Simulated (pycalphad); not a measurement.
Source of the numbers: pycalphad with the COST 507 light-alloy database (1999); pressure 1 atm. The database dates from 1999; later assessments differ in places, in temperatures and in the compounds included. Phase fractions are per mole of atoms. Diffusion is slow at the low end, where real alloys seldom reach equilibrium.

Question: Give the equilibrium state of Cu-50.91Cr (wt.%) at 1227 °C.

Answer: bcc, fraction 0.541, with >99.99 Cr wt.%; liquid, fraction 0.459, with 3.2 Cr wt.%.

Question: Give the equilibrium state of Cu-50.91Cr (wt.%) at 252 °C.

Answer: 
```
T = 525.00 K, P = 101325 Pa, N = 1 mol of atoms
G = -16328 J/mol, H = 5739 J/mol, S = 42.03 J/(mol K)  (SER reference)
chemical potentials (J/mol): Cu -19168, Cr -14088
phase             fraction      x(Cu)      x(Cr)
BCC_A2              0.5590      1e-14     1.0000
FCC_A1              0.4410     1.0000   1.22e-08
```

FCC_A1 is fcc; BCC_A2 is bcc.
